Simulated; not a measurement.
# Ag(111) / 1 layer Ir(111) / Ag(111): resistance against film thickness

Wanted: interface resistance and thickness dependence for Ag(111) / 1 layer Ir(111) / Ag(111).

Method: plane-wave DFT, PBE, PAW files; ballistic transport by layer matching (Landauer), zero bias; PAW set soft_1, in the first sound run; inputs show where later runs differ.

This is a report of a sequence of runs, with most program output left out.

## Step 1: Set-up

The cell holds 9 atoms: 8 Ag and 1 Ir. Cell: a = 2.889 Å, b = 2.889 Å, c = 20.830 Å, α = 90.0°, β = 90.0°, γ = 120.0°. It derives from Ag and Ir. Regions: lead, 8 atoms (8 Ag); films, 1 atom (1 Ir). The structure is stacked along c, and the current runs across the ab planes.

## Step 2: With 1 layer

The film is laid into the lead at the lead's in-plane lattice, and the cell closes on the lead's own image. The mesh across the current, 28×28, is finer than the density's, because channels open and close sharply across the zone. Energies from -1 to 1 eV in steps of 0.036 eV cover the slope of the Fermi function at 300 K, so the program can form a conductance.

Input file input.yaml:

```yaml
crystal:
  lattice:
    - [2.8893797293, 0.0, 0.0]
    - [-1.4446898646, 2.5022762467, 0.0]
    - [0.0, 0.0, 20.8303466097]
  atoms:
    - { symbol: Ag, position: [0.0, 0.0, 0.0566281664] }
    - { symbol: Ag, position: [0.3333333333, 0.6666666667, 0.1698844993] }
    - { symbol: Ag, position: [0.6666666667, 0.3333333333, 0.2831408322] }
    - { symbol: Ag, position: [0.0, 0.0, 0.3963971651] }
    - { symbol: Ir, position: [0.3333333333, 0.6666666667, 0.5] }
    - { symbol: Ag, position: [0.6666666667, 0.3333333333, 0.6036028349] }
    - { symbol: Ag, position: [0.0, 0.0, 0.7168591678] }
    - { symbol: Ag, position: [0.3333333333, 0.6666666667, 0.8301155007] }
    - { symbol: Ag, position: [0.6666666667, 0.3333333333, 0.9433718336] }
kpoints:
  mp_grid: { grid: [15, 15, 2] }
hamiltonian:
  xc: pbe
  pseudopotentials: { kind: paw, paw: { folder: soft_1 } }
scf:
  occupations: { method: fermi_dirac, width: 0.1 }
output:
  transmission: { leads: [[0, 1]], kmesh: [28, 28], e_range: [-1.0, 1.0], de: 0.036 }
  write_potential: true
  write_density: true
  volumetric_format: npy
  elf: true
```

On the command line:

```console
> dft run input.yaml --threads 4 --pin off --max-ram 8192MiB --backend cpu --events-out ev --progress --plain --runs-dir out
```

Run time: 58 s. Hardware: 4 threads of Intel Xeon Platinum 8375C at 2.90GHz (Ice Lake), shared host; peak memory 0.99 GiB; 3.6 min of CPU time.

This step gave:

```yaml
free_energy: -72660.7368 eV
energy_at_zero_smearing: -72660.6666 eV
fermi_energy: 17.97 eV
cell_area: 7.230 Å²
step_of_the_lead_s_potential: 8.3 meV
ballistic_conductance_of_the_lead: 8.44e14 S/m²
estimated_errors_of_the_lead_s_conductance: 0, 3.5, 0.1 % (band edges, k-mesh, distance from neutral)
lead_conductance_per_cell: 0.7879 G₀
conductance_of_the_junction: 6.42e14 S/m²
junction_conductance_per_cell: 0.5990 G₀
estimated_errors_of_the_junction_s_conductance: 0.4, 0, 4.1, 2.1, 3.9 % (energy step, band edges, k-mesh, leads' steps, distance from neutral)
area_resistance_that_the_stack_adds_contact_term_taken_off_spin_by_spin: 0.3735 fΩ m²
```

Per spin. Table of transmission, zone mean by energy, zero at the Fermi level:

| energy (eV) | transmission, zone mean |
| --- | --- |
| -1.000 | 0.462 |
| -0.964 | 0.473 |
| -0.928 | 0.468 |
| -0.856 | 0.461 |
| -0.784 | 0.468 |
| -0.712 | 0.454 |
| -0.676 | 0.450 |
| -0.604 | 0.449 |
| -0.532 | 0.451 |
| -0.460 | 0.470 |
| -0.424 | 0.480 |
| -0.388 | 0.466 |
| -0.316 | 0.495 |
| -0.244 | 0.506 |
| -0.172 | 0.518 |
| -0.100 | 0.545 |
| -0.028 | 0.585 |
| 0.008 | 0.615 |
| 0.044 | 0.615 |
| 0.080 | 0.606 |
| 0.152 | 0.598 |
| 0.224 | 0.591 |
| 0.296 | 0.577 |
| 0.368 | 0.579 |
| 0.440 | 0.580 |
| 0.512 | 0.580 |
| 0.584 | 0.582 |
| 0.656 | 0.580 |
| 0.692 | 0.574 |
| 0.764 | 0.572 |
| 0.836 | 0.596 |
| 0.908 | 0.601 |
| 0.980 | 0.602 |

Per spin. The open channels, zone mean, lead by energy, zero at the Fermi level:

energy (eV), open channels, zone mean, lead and a bar from the least value:
```
   -1.000      0.690 
   -0.892      0.690 
   -0.820      0.698 #
   -0.712      0.698 #
   -0.640      0.698 #
   -0.532      0.782 ###############
   -0.424      0.800 ##################
   -0.352      0.792 #################
   -0.244      0.792 #################
   -0.136      0.792 #################
   -0.064      0.784 ################
    0.008      0.784 ################
    0.044      0.784 ################
    0.116      0.830 ########################
    0.224      0.846 ##########################
    0.332      0.846 ##########################
    0.404      0.838 #########################
    0.512      0.838 #########################
    0.620      0.838 #########################
    0.692      0.838 #########################
    0.800      0.823 ######################
    0.872      0.861 #############################
    0.980      0.869 ##############################
```

Transmission over k1 and k2. At 0.0080 eV from the Fermi level.

Ten even steps from '0' (0.000) to '9' (1.000), each cell a mean:
```
8982788888873799300000000002
3665999999999586300000000000
2569999999999997642000000000
4799999999999999987400000000
4799999899999989999851000000
4799999879999878999986200000
4799999986899868999998730000
3799999998442437999999973000
2599999999310013799999997111
7659999989300000169899999276
9978999876410000024678999789
8783999988850000004888999947
3221899999995200013999999994
2000489999999733134899999997
4000047999999857897689999997
4000003789999878999878999997
4000000268999988999998999997
4000000015899999999999999997
3000000000368899999999999986
2000000000003587999999999654
7200000000004996588888888289
9730233333204999424555554159
```
Columns: k1 (b1) from -0.5 to 0.464; rows upwards: k2 (b2) from -0.5 to 0.464.

Open channels over k1 and k2. At 0.0080 eV from the Fermi level.

Values, 12 rows by 16 columns, each cell a mean:
```
1.00 1.00 1.00 1.00 1.00 1.00 1.00 1.00 1.00 0.76 0.04 0.00 0.00 0.00 0.00 0.24
1.00 1.00 1.00 1.00 1.00 1.00 1.00 1.00 1.00 1.00 0.73 0.12 0.00 0.00 0.00 0.00
1.00 1.00 1.00 1.00 1.00 1.00 1.00 1.00 1.00 1.00 1.00 0.92 0.24 0.00 0.00 0.00
1.00 1.00 1.00 1.00 1.00 1.00 1.00 1.00 1.00 1.00 1.00 1.00 1.00 0.51 0.04 0.00
1.00 1.00 1.00 1.00 1.00 1.00 0.96 0.71 0.84 1.00 1.00 1.00 1.00 1.00 0.73 0.29
1.00 1.00 1.00 1.00 1.00 1.00 0.86 0.00 0.06 0.63 1.00 1.00 1.00 1.00 1.00 1.00
0.94 0.90 1.00 1.00 1.00 1.00 1.00 0.76 0.14 0.39 1.00 1.00 1.00 1.00 1.00 1.00
0.57 0.08 0.63 1.00 1.00 1.00 1.00 1.00 1.00 1.00 1.00 1.00 1.00 1.00 1.00 1.00
0.57 0.00 0.02 0.39 1.00 1.00 1.00 1.00 1.00 1.00 1.00 1.00 1.00 1.00 1.00 1.00
0.57 0.00 0.00 0.00 0.18 0.84 1.00 1.00 1.00 1.00 1.00 1.00 1.00 1.00 1.00 1.00
0.57 0.00 0.00 0.00 0.00 0.08 0.63 1.00 1.00 1.00 1.00 1.00 1.00 1.00 1.00 1.00
0.94 0.49 0.43 0.43 0.43 0.43 0.51 1.00 1.00 1.00 1.00 1.00 1.00 1.00 1.00 1.00
```
Columns: k1 (b1) from -0.5 to 0.464; rows upwards: k2 (b2) from -0.5 to 0.464.

Valence density in the ca plane at fractional y = 0.667, with atoms of Ag and Ir within 0.2 Å of it. It is the smooth field of the valence electrons, not physical close to the nuclei.

Ten steps, logarithmic in the rise over the least value, from '0' (0 e/Å³) to '9' (19 e/Å³), each cell a mean:
```
43100111001234311134321112111234311124421001
43100111001244311134321112111234311124421001
32101343210123210123211234321123210123210023
11013677410011100011112467642111100011110147
00015899620000000000012578752100000000000269
00015899630000000000012578862100000000000269
11013687520011000011112467642111100001100147
22101343210122110122211234321122210012210123
```
Columns run along c (16.0 Å, from fractional 0.06 to 0.83 of the cell), rows up along a (2.9 Å). Atoms in or near the plane, at fractional coordinates: Ag at (0.17, 0.33), Ir at (0.50, 0.33), Ag at (0.83, 0.33).

Electrostatic potential energy in the ca plane at fractional y = 0.667, with atoms of Ag and Ir within 0.2 Å of it. With pseudopotentials it is smooth inside the atoms' cores, unlike the true potential.

Ten even steps from '0' (-35 eV) to '9' (21 eV), each cell a mean:
```
57999999999865799875689999999865689975689999
57999999999865799865689999999865689975689999
78999767899877899987899865689987899987789987
99997444689999999999998610158999999999999864
99985475479999999999998300028999999999999845
99985486479999999999998200028999999999999845
99997444589999999999998500058999999999999854
78999766899987899987899864689987899987899986
```
Columns run along c (16.0 Å, from fractional 0.06 to 0.83 of the cell; values clipped at the 3rd and 97th percentile), rows up along a (2.9 Å). Atoms in or near the plane, at fractional coordinates: Ag at (0.17, 0.33), Ir at (0.50, 0.33), Ag at (0.83, 0.33).

ELF in the ca plane at fractional y = 0.667, with atoms of Ag and Ir within 0.2 Å of it. It is the smooth field of the valence electrons, not physical close to the nuclei.

Ten even steps from '0' (0.15) to '9' (0.77), each cell a mean:
```
31000000000122100023200122210023200012210000
32000000000123100023200122210023200013210000
11000122000011000011101233321011100001100002
00001455300000000000012366642100000000000024
00003697410000000000012565652100000000000147
00003697410000000000012564652100000000000147
00002465300000000000012466642100000000000035
10000122100011000011101233321011100001100012
```
Columns run along c (16.0 Å, from fractional 0.06 to 0.83 of the cell), rows up along a (2.9 Å). Atoms in or near the plane, at fractional coordinates: Ag at (0.17, 0.33), Ir at (0.50, 0.33), Ag at (0.83, 0.33).

The lead's potential steps by 8.3 meV from period to period, small in itself. The program estimates the junction's conductance to 4.1 % from the k-mesh, 3.9 % from the leads' distance from neutral and 2.1 % from their steps.

By hand: 1/G − 1/G_lead = 1/0.6419 − 1/0.8444 = 0.374 fΩ m² with G in 10¹⁵ S/m².

## Step 3: With 3 layers, k-mesh 15×15×1, film layers 3

The stack now holds 3 film layers; the k-mesh follows the cell, and the energies span -0.27 to 0.27 eV.

System of this step: Ag(111) / 3 layers Ir(111) / Ag(111). The cell holds 12 atoms: 9 Ag and 3 Ir. Cell: a = 2.889 Å, b = 2.889 Å, c = 27.104 Å, α = 90.0°, β = 90.0°, γ = 120.0°. It derives from Ag and Ir. Regions: lead, 9 atoms (9 Ag); films, 3 atoms (3 Ir). The structure is stacked along c, and the current runs across the ab planes.

Input file input.yaml:

```yaml
crystal:
  lattice:
    - [2.8893797293, 0.0, 0.0]
    - [-1.4446898646, 2.5022762467, 0.0]
    - [0.0, 0.0, 27.1035097796]
  atoms:
    - { symbol: Ag, position: [0.0, 0.0, 0.0435214607] }
    - { symbol: Ag, position: [0.3333333333, 0.6666666667, 0.130564382] }
    - { symbol: Ag, position: [0.6666666667, 0.3333333333, 0.2176073034] }
    - { symbol: Ag, position: [0.0, 0.0, 0.3046502247] }
    - { symbol: Ir, position: [0.3333333333, 0.6666666667, 0.38427397] }
    - { symbol: Ir, position: [0.6666666667, 0.3333333333, 0.4564785393] }
    - { symbol: Ir, position: [0.0, 0.0, 0.5286831086] }
    - { symbol: Ag, position: [0.3333333333, 0.6666666667, 0.6083068539] }
    - { symbol: Ag, position: [0.6666666667, 0.3333333333, 0.6953497753] }
    - { symbol: Ag, position: [0.0, 0.0, 0.7823926966] }
    - { symbol: Ag, position: [0.3333333333, 0.6666666667, 0.869435618] }
    - { symbol: Ag, position: [0.6666666667, 0.3333333333, 0.9564785393] }
kpoints:
  mp_grid: { grid: [15, 15, 1] }
hamiltonian:
  xc: pbe
  pseudopotentials: { kind: paw, paw: { folder: soft_1 } }
scf:
  occupations: { method: fermi_dirac, width: 0.1 }
output:
  transmission:
    leads: [[0, 1]]
    kmesh: [28, 28]
    e_range: [-0.27, 0.27]
    de: 0.036
  write_potential: true
  write_density: true
  volumetric_format: npy
```

Wall time 29 s (4 threads); peak memory 1.1 GiB; 1.8 min of CPU time.

Numbers from this step:

```yaml
free_energy: -104124.2989 eV
energy_at_zero_smearing: -104124.1912 eV
fermi_energy: 19.07 eV
step_of_the_lead_s_potential: 6.4 meV
estimated_errors_of_the_lead_s_conductance: 0, 3.6, 0 % (band edges, k-mesh, distance from neutral)
lead_conductance_per_cell: 0.7873 G₀
conductance_of_the_junction: 6.24e14 S/m²
junction_conductance_per_cell: 0.5827 G₀
estimated_errors_of_the_junction_s_conductance: 0, 0, 6.8, 2.5, 1.6 % (energy step, band edges, k-mesh, leads' steps, distance from neutral)
area_resistance_that_the_stack_adds_contact_term_taken_off_spin_by_spin: 0.4161 fΩ m²
```

Per spin. The transmission, zone mean by energy, zero at the Fermi level:

| energy (eV) | transmission, zone mean |
| --- | --- |
| -0.270 | 0.551 |
| -0.234 | 0.568 |
| -0.198 | 0.581 |
| -0.162 | 0.587 |
| -0.126 | 0.588 |
| -0.090 | 0.585 |
| -0.054 | 0.609 |
| -0.018 | 0.595 |
| 0.018 | 0.574 |
| 0.054 | 0.554 |
| 0.090 | 0.560 |
| 0.126 | 0.577 |
| 0.162 | 0.583 |
| 0.198 | 0.594 |
| 0.234 | 0.576 |
| 0.270 | 0.562 |

The conductance of the junction is 6.2e14 S/m², 2.7 % under the 6.4e14 S/m² of the last finished run, within the error estimates, leads' steps apart, of 4.1 and 6.8 %.

## Step 4: With 5 layers, k-mesh 15×15×1, film layers 5

The stack now holds 5 film layers; the k-mesh follows the cell, and the energies span -0.27 to 0.27 eV.

System of this step: Ag(111) / 5 layers Ir(111) / Ag(111). The cell holds 15 atoms: 10 Ag and 5 Ir. Its edges and angles: a = 2.889 Å, b = 2.889 Å, c = 33.377 Å, α = 90.0°, β = 90.0°, γ = 120.0°. It derives from Ag and Ir. Regions: lead, 10 atoms (10 Ag); films, 5 atoms (5 Ir). The structure is stacked along c, and the current runs across the ab planes.

input.yaml, the sections that differ from step 3:

```yaml
crystal:
  lattice:
    - [2.8893797293, 0.0, 0.0]
    - [-1.4446898646, 2.5022762467, 0.0]
    - [0.0, 0.0, 33.3766729495]
  atoms:
    - { symbol: Ag, position: [0.0, 0.0, 0.0353415793] }
    - { symbol: Ag, position: [0.3333333333, 0.6666666667, 0.106024738] }
    - { symbol: Ag, position: [0.6666666667, 0.3333333333, 0.1767078967] }
    - { symbol: Ag, position: [0.0, 0.0, 0.2473910553] }
    - { symbol: Ir, position: [0.3333333333, 0.6666666667, 0.312049476] }
    - { symbol: Ir, position: [0.6666666667, 0.3333333333, 0.3706831587] }
    - { symbol: Ir, position: [0.0, 0.0, 0.4293168413] }
    - { symbol: Ir, position: [0.3333333333, 0.6666666667, 0.487950524] }
    - { symbol: Ir, position: [0.6666666667, 0.3333333333, 0.5465842067] }
    - { symbol: Ag, position: [0.0, 0.0, 0.6112426273] }
    - { symbol: Ag, position: [0.3333333333, 0.6666666667, 0.681925786] }
    - { symbol: Ag, position: [0.6666666667, 0.3333333333, 0.7526089447] }
    - { symbol: Ag, position: [0.0, 0.0, 0.8232921033] }
    - { symbol: Ag, position: [0.3333333333, 0.6666666667, 0.893975262] }
    - { symbol: Ag, position: [0.6666666667, 0.3333333333, 0.9646584207] }
# kpoints, hamiltonian, scf, output: as in step 3
```

The job ended after 40 s (4 threads; peak memory 1.5 GiB).

Numbers from this step:

```
free energy                                                                : -135587.4616 eV
energy at zero smearing                                                    : -135587.3019 eV
Fermi energy                                                               : 19.72 eV
step of the lead's potential                                               : 5.4 meV
estimated errors of the lead's conductance                                 : 0, 3.6, 0.1 % (band edges, k-mesh, distance from neutral)
lead conductance per cell                                                  : 0.7876 G₀
conductance of the junction                                                : 4.82e14 S/m²
junction conductance per cell                                              : 0.4494 G₀
estimated errors of the junction's conductance                             : 0.1, 0, 9.5, 4.6, 0.7 % (energy step, band edges, k-mesh, leads' steps, distance from neutral)
area resistance that the stack adds (contact term taken off, spin by spin) : 0.8918 fΩ m²
```

Per spin. The transmission, zone mean by energy, zero at the Fermi level:

| energy (eV) | transmission, zone mean |
| --- | --- |
| -0.270 | 0.429 |
| -0.234 | 0.453 |
| -0.198 | 0.464 |
| -0.162 | 0.476 |
| -0.126 | 0.476 |
| -0.090 | 0.460 |
| -0.054 | 0.459 |
| -0.018 | 0.447 |
| 0.018 | 0.430 |
| 0.054 | 0.461 |
| 0.090 | 0.481 |
| 0.126 | 0.490 |
| 0.162 | 0.487 |
| 0.198 | 0.493 |
| 0.234 | 0.510 |
| 0.270 | 0.533 |

The conductance of the junction is 4.8e14 S/m², 23 % under the 6.2e14 S/m² of the last finished run.

## Step 5: With 7 layers, k-mesh 15×15×1, film layers 7

The stack now holds 7 film layers; the k-mesh follows the cell, and the energies span -0.27 to 0.27 eV.

System of this step: Ag(111) / 7 layers Ir(111) / Ag(111). The cell holds 15 atoms: 8 Ag and 7 Ir. Cell: a = 2.889 Å, b = 2.889 Å, c = 32.572 Å, α = 90.0°, β = 90.0°, γ = 120.0°. It derives from Ag and Ir. Regions: lead, 8 atoms (8 Ag); films, 7 atoms (7 Ir). The structure is stacked along c, and the current runs across the ab planes.

input.yaml, the sections that differ from step 4:

```yaml
crystal:
  lattice:
    - [2.8893797293, 0.0, 0.0]
    - [-1.4446898646, 2.5022762467, 0.0]
    - [0.0, 0.0, 32.5723301096]
  atoms:
    - { symbol: Ag, position: [0.0, 0.0, 0.0362143062] }
    - { symbol: Ag, position: [0.3333333333, 0.6666666667, 0.1086429185] }
    - { symbol: Ag, position: [0.6666666667, 0.3333333333, 0.1810715308] }
    - { symbol: Ag, position: [0.0, 0.0, 0.2535001431] }
    - { symbol: Ir, position: [0.3333333333, 0.6666666667, 0.3197552423] }
    - { symbol: Ir, position: [0.6666666667, 0.3333333333, 0.3798368282] }
    - { symbol: Ir, position: [0.0, 0.0, 0.4399184141] }
    - { symbol: Ir, position: [0.3333333333, 0.6666666667, 0.5] }
    - { symbol: Ir, position: [0.6666666667, 0.3333333333, 0.5600815859] }
    - { symbol: Ir, position: [0.0, 0.0, 0.6201631718] }
    - { symbol: Ir, position: [0.3333333333, 0.6666666667, 0.6802447577] }
    - { symbol: Ag, position: [0.6666666667, 0.3333333333, 0.7464998569] }
    - { symbol: Ag, position: [0.0, 0.0, 0.8189284692] }
    - { symbol: Ag, position: [0.3333333333, 0.6666666667, 0.8913570815] }
    - { symbol: Ag, position: [0.6666666667, 0.3333333333, 0.9637856938] }
# kpoints, hamiltonian, scf, output: as in step 4
```

The job ended after 44 s (4 threads; peak memory 1.4 GiB).

Numbers from this step:

| Item | Value |
| --- | --- |
| free energy | -144278.8740 eV |
| energy at zero smearing | -144278.6874 eV |
| Fermi energy | 20.78 eV |
| step of the lead's potential | 5.1 meV |
| conductance of the junction | 4.87e14 S/m² |
| junction conductance per cell | 0.4545 G₀ |
| estimated errors of the junction's conductance | 0.2, 0, 8.5, 5.1, 1.8 % (energy step, band edges, k-mesh, leads' steps, distance from neutral) |
| area resistance that the stack adds (contact term taken off, spin by spin) | 0.8680 fΩ m² |

Per spin. Transmission, zone mean against energy, zero at the Fermi level:

| energy (eV) | transmission, zone mean |
| --- | --- |
| -0.270 | 0.445 |
| -0.234 | 0.449 |
| -0.198 | 0.427 |
| -0.162 | 0.468 |
| -0.126 | 0.465 |
| -0.090 | 0.464 |
| -0.054 | 0.432 |
| -0.018 | 0.446 |
| 0.018 | 0.442 |
| 0.054 | 0.514 |
| 0.090 | 0.538 |
| 0.126 | 0.522 |
| 0.162 | 0.532 |
| 0.198 | 0.534 |
| 0.234 | 0.545 |
| 0.270 | 0.538 |

The conductance of the junction is 4.9e14 S/m², 1.2 % over the 4.8e14 S/m² of the last finished run, within the error estimates, leads' steps apart, of 9.5 and 8.5 %.

(Part 1 of 2 ends here.)

[Logs are printed without paths, hosts, clocks, repeated set-up lines and the standing remarks that a program may print on its own settings, such as how far it seeks lower states.]

[Hosts, paths, dates, database ids (printed as entryN), source tags and the programs' standing remarks are cut or masked in the printed files.]
